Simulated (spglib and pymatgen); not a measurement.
Simulated powder pattern, Cu Kα, λ = 1.54184 Å (kinematic, ideal powder, no thermal factors, no anomalous dispersion; the 14 strongest lines at most, above 1 %, up to 2θ = 90°):

| 2θ (°) | I/Imax (%) |
|---|---|
| 30.04 | 7.6 |
| 34.18 | 69 |
| 35.04 | 100 |
| 35.67 | 7.2 |
| 43.00 | 63 |
| 47.31 | 17 |
| 50.23 | 19 |
| 56.04 | 33 |
| 62.44 | 20 |
| 63.67 | 20 |
| 68.22 | 15 |
| 73.14 | 7.3 |
| 73.65 | 22 |
| 88.78 | 9.2 |

To which candidate does the pattern belong?
A) CeCoGe2Ru, I-4m2 (No. 119), a = b = 4.1441 Å, c = 10.2253 Å, α = β = γ = 90.00°
B) Ce2Co3Ge4Ru, P-4m2 (No. 115), a = b = 4.1211 Å, c = 10.0437 Å, α = β = γ = 90.00°
C) Ce2CoGe4Ru3, P-4m2 (No. 115), a = b = 4.2069 Å, c = 10.0685 Å, α = β = γ = 90.00°

C, Ce2CoGe4Ru3, P-4m2 (No. 115), a = b = 4.2069 Å, c = 10.0685 Å, α = β = γ = 90.00°

Other candidates: CeCoGe2Ru, DFT-relaxed, Materials Project mp-1226751; Ce2Co3Ge4Ru, DFT-relaxed, Materials Project mp-1227098.

Structure: Materials Project mp-1227056, relaxed with DFT. (spglib and pymatgen; tolerance 0.01 Å.)
